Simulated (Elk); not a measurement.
Band structure of GdAg (P1, 2 atoms in the cell).

```
GdAg
1.0
    3.65400     0.00000     0.00000
    0.00000     3.65400     0.00000
    0.00000     0.00000     3.65400
Gd Ag
1 1
Direct
  0.00417   0.98809   0.98998
  0.49583   0.51191   0.51002
```
Moments meant for the start (each program seeds them in its own way; μB, in the order of the atoms Gd Ag): 7.0 0.0.

Level of theory: LDA (PW92), all-electron FP-LAPW, Elk's shipped species files, default APW+lo basis in Elk.

Settings: xctype = 3; spinpol = true; rgkmax = 7; stype = 3; swidth = 0.00367493 Ha; ngridk = 5 5 5; reducebf = 0.8; nempty = 8 per atom; bfcmt = [[0.0, 0.0, -3.5], [0.0, 0.0, 0.0]].

The starting cell comes from a database of computed structures (which also holds hypothetical and non-ambient phases and stackings), without a prior relaxation at this level. Its atoms were displaced at random from the sites of space group no. 221. Spin-orbit coupling is off. With one magnetic atom in the cell only a parallel order is possible. With U or open f shells several self-consistent states can exist. The f electrons are in the valence without U or exact exchange, which can misplace them near the Fermi level. Spin-orbit terms, which matter for f shells, are left out. Values depend on the basis (sphere radii, cutoffs, local orbitals), which need not be converged.

Levels in eV from the Fermi level, bands 19 to 26 of the first spin channel:
```
point     19     20     21     22     23    24    25    26
-----  -----  -----  -----  -----  -----  ----  ----  ----
Γ      -4.33  -4.32  -4.28   0.37   0.39  4.40  4.40  4.42
X      -4.15  -4.04  -3.10  -2.21   0.02  1.46  1.48  4.18
M      -4.28  -4.18  -2.40   0.64   0.80  0.97  3.30  3.31
R      -4.15  -4.15  -1.57  -1.56  -1.56  2.01  5.71  5.71
```

Bands cross the Fermi level along this path, so the cell is metallic at this level.

The net moment of the cell came out as 7.03 μB.
